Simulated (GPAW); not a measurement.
**Worked example: self-consistent single point of SrAl2 (P1, 6 atoms in the cell) in GPAW**

Method: LDA (Perdew-Wang 92), GPAW PAW datasets LDA (gpaw-data 1.0.1) (plane waves; GPAW).

Input as run:

```python
from ase import Atoms
from ase.units import GPa
from gpaw import GPAW

atoms = Atoms(['Sr', 'Sr', 'Al', 'Al', 'Al', 'Al'],
              cell=[[0.000000, 4.128745, 4.128745],
                    [4.128745, 0.000000, 4.128745],
                    [4.128745, 4.128745, 0.000000]],
              scaled_positions=[[-0.002763, 0.010571, -0.003661],
                                [0.252186, 0.254314, 0.239309],
                                [0.633556, 0.624783, 0.617707],
                                [0.117898, 0.616189, 0.636536],
                                [0.628568, 0.626366, 0.132270],
                                [0.620555, 0.117777, 0.627838]],
              pbc=True)

calc = GPAW(mode={'name': 'pw', 'ecut': 550},
            xc='LDA',
            kpts={'size': (4, 4, 4), 'gamma': True},
            occupations={'name': 'fermi-dirac', 'width': 0.05},
            nbands=-12,
            symmetry={'symmorphic': False, 'tolerance': 0.0005},
            maxiter=150)

atoms.calc = calc

energy = atoms.get_potential_energy()
print('Energy (eV):', round(energy, 6))
forces = atoms.get_forces()
print('Forces (eV/Ang):')
print(forces.round(5))
stress = atoms.get_stress()
print('Stress (GPa, Voigt):', (stress / GPa).round(4))
```

The program printed (abridged):

```
Input parameters:
  kpts: {gamma: True,
         size: (4, 4, 4)}
  maxiter: 150
  mode: {ecut: 550,
         name: pw}
  nbands: -12
  occupations: {name: fermi-dirac,
                width: 0.05}
  symmetry: {symmorphic: False,
             tolerance: 0.0005}

species:
  Sr:
    name: Strontium
    Z: 38.0
    valence: 10
    core: 28
    charge: 0.0
    file: Sr.LDA.gz

    # Using partial waves for Sr as LCAO basis

  Al:
    name: Aluminium
    Z: 13.0
    valence: 3
    core: 10
    charge: 0.0
    file: Al.LDA.gz

    # Using partial waves for Al as LCAO basis

Reference energy: -199107.155357  # eV

Spin-paired calculation

Convergence criteria:
 Maximum [total energy] change in last 3 cyles: 0.0005 eV / valence electron
 Maximum integral of absolute [dens]ity change: 0.0001 electrons / valence electron
 Maximum integral of absolute [eigenst]ate change: 4e-08 eV^2 / valence electron
 Maximum number of scf [iter]ations: 150

Symmetries present (total): 1
Symmetries with fractional translations: 0
64 k-points: 4 x 4 x 4 Monkhorst-Pack grid + [1/8,1/8,1/8]
36 k-points in the irreducible part of the Brillouin zone
       k-points in crystal coordinates                weights
   0:     0.00000000    0.00000000    0.00000000          1/64
   1:     0.00000000    0.00000000    0.25000000          2/64
   2:     0.00000000    0.00000000    0.50000000          1/64
   [... 7 lines left out ...]
          ...
  35:     0.50000000    0.50000000    0.50000000          1/64

Wave functions: Plane wave expansion
  Cutoff energy: 550.000 eV
  Number of coefficients (min, max): 4088, 4156
  Pulay-stress correction: 0.000000 eV/Ang^3 (de/decut=0.000000)

Occupation numbers: Fermi-Dirac:
  width: 0.0500  # eV

Eigensolver

Densities:
  Coarse grid: 32*32*32 grid
  Fine grid: 64*64*64 grid
  Total Charge: 0.000000

Density mixing:
  Method: separate
  Backend: pulay
  Linear mixing parameter: 0.05
  old densities: 5
  Damping of long wavelength oscillations: 50

Hamiltonian:
  XC and Coulomb potentials evaluated on a 64*64*64 grid
  External potential:
    NoExternalPotential

Number of atoms: 6
Number of atomic orbitals: 26
Number of bands in calculation: 28
Number of valence electrons: 32
Bands to converge: occupied

Density initialized from atomic densities
  26 bands from LCAO basis set
  2 bands from random numbers

Atomic positions and initial magnetic moments

Positions:
   0 Sr     0.028530   -0.026523    0.032237    ( 0.0000,  0.0000,  0.0000)
   1 Sr     2.038043    2.029258    2.091209    ( 0.0000,  0.0000,  0.0000)
   2 Al     5.129924    5.166146    5.195361    ( 0.0000,  0.0000,  0.0000)
   3 Al     5.172182    3.114866    3.030858    ( 0.0000,  0.0000,  0.0000)
   4 Al     3.132215    3.141306    5.181302    ( 0.0000,  0.0000,  0.0000)
   5 Al     3.078454    5.154296    3.048385    ( 0.0000,  0.0000,  0.0000)

Unit cell:
           periodic     x           y           z      points  spacing
  1. axis:    yes    0.000000    4.128745    4.128745    32     0.1490
  2. axis:    yes    4.128745    0.000000    4.128745    32     0.1490
  3. axis:    yes    4.128745    4.128745    0.000000    32     0.1490

  Lengths:   5.838927   5.838927   5.838927
  Angles:   60.000000  60.000000  60.000000

Effective grid spacing dv^(1/3) = 0.1626

     iter     time        total  log10-change:
                         energy   eigst   dens
iter:   1 --:--:--   -22.531393
iter:   2 --:--:--   -22.571380   -1.54  -1.16
iter:   3 --:--:--   -22.424473   -2.33  -1.20
iter:   4 --:--:--   -22.518409   -1.97  -1.33
iter:   5 --:--:--   -22.397136   -2.80  -1.60
iter:   6 --:--:--   -22.395605   -3.76  -2.30
iter:   7 --:--:--   -22.395526c  -4.30  -2.41
iter:   8 --:--:--   -22.393337c  -4.29  -2.63
iter:   9 --:--:--   -22.393570c  -5.66  -3.07
iter:  10 --:--:--   -22.393232c  -5.20  -3.04
iter:  11 --:--:--   -22.393225c  -6.40  -3.55
iter:  12 --:--:--   -22.393230c  -7.31  -3.60
iter:  13 --:--:--   -22.393213c  -7.62c -3.67
iter:  14 --:--:--   -22.393213c  -7.38  -3.74
iter:  15 --:--:--   -22.393226c  -6.90  -3.76
iter:  16 --:--:--   -22.393218c  -7.63c -3.86
iter:  17 --:--:--   -22.393216c  -8.09c -3.93
iter:  18 --:--:--   -22.393216c  -9.03c -4.00c

Converged after 18 iterations.

Dipole moment: (-10.142687, -8.469929, -10.356063) |e|*Ang

Energy contributions relative to reference atoms: (reference = -199107.155357)

Kinetic:        +17.704861
Potential:       -6.081607
External:        +0.000000
XC:             -33.435047
Entropy (-ST):   -0.033994
Local:           -0.564425
SIC:             +0.000000
--------------------------
Free energy:    -22.410214
Extrapolated:   -22.393216

Showing only first 2 kpts
 Kpt  Band  Eigenvalues  Occupancy
  0    14      4.06650    2.00000
  0    15      4.08719    2.00000
  0    16      4.52489    2.00000
  0    17      4.52881    2.00000

  1    14      4.38506    2.00000
  1    15      5.42851    1.77835
  1    16      5.44454    1.70685
  1    17      5.61372    0.32993

Fermi level: 5.53263

No gap
No difference between direct/indirect transitions
Energy (eV): -22.393216

Forces in eV/Ang:
  0 Sr   -0.14597    0.10650   -0.15675
  1 Sr    0.13261    0.16897   -0.09236
  2 Al    0.04629   -0.09840   -0.06024
  3 Al   -0.06702   -0.05984    0.21224
  4 Al   -0.04549   -0.08153   -0.05033
  5 Al    0.07914   -0.03420    0.14673

Stress tensor:
     0.015504    -0.000302    -0.000102
    -0.000302     0.015282     0.000424
    -0.000102     0.000424     0.015444
Stress (GPa, Voigt): [ 2.484   2.4485  2.4745  0.0679 -0.0164 -0.0483]
```

The run converged in 18 iterations. GPAW prints stress with tension positive.

The starting cell comes from a database of computed structures (which also holds hypothetical and non-ambient phases and stackings), without a prior relaxation at this level. Its atoms were displaced at random from the sites of space group no. 227.

Cost on one core of a shared machine: roughly 40 s.
